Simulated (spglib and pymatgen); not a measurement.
Film: NiF3, R-3, hexagonal axes (No. 148), a = b = 4.7532 Å, c = 12.9653 Å, α = β = 90.00°, γ = 120.00°.

Substrate: ZnO, P6₃mc (No. 186), a = b = 3.2373 Å, c = 5.2221 Å, α = β = 90.00°, γ = 120.00°; face (100).

**Question.** Find a small coincidence cell for low-index faces of NiF3 on ZnO (100), and its misfit.

**Answer.** This is not unique; one that fits is lattice matching after Zur and McGill, cells up to 250 Å², about 3 % in length and 1 % in angle, strain as put on the film; geometry alone, chemistry at the interface ignored.

```tsv
film face	film meshes	substrate meshes	area (Å²)	side 1 (Å)	side 2 (Å)	angle (°)	strain 1 (%)	strain 2 (%)
(001)	12	14	236.7	13.96	16.95	89.5	-2.1	+3.0
(100)	none	–	–	–	–	–	–	–
(110)	none	–	–	–	–	–	–	–
(012)	2	3	50.7	5.22	9.71	90.0	+2.0	+2.2
```

ZnO: The structure is the DFT-relaxed one (GGA, GGA+U or r2SCAN) of Materials Project entry mp-2133.

The structure is the DFT-relaxed one (GGA, GGA+U or r2SCAN) of Materials Project entry mp-614777. Analysis: spglib and pymatgen, 0.01 Å.
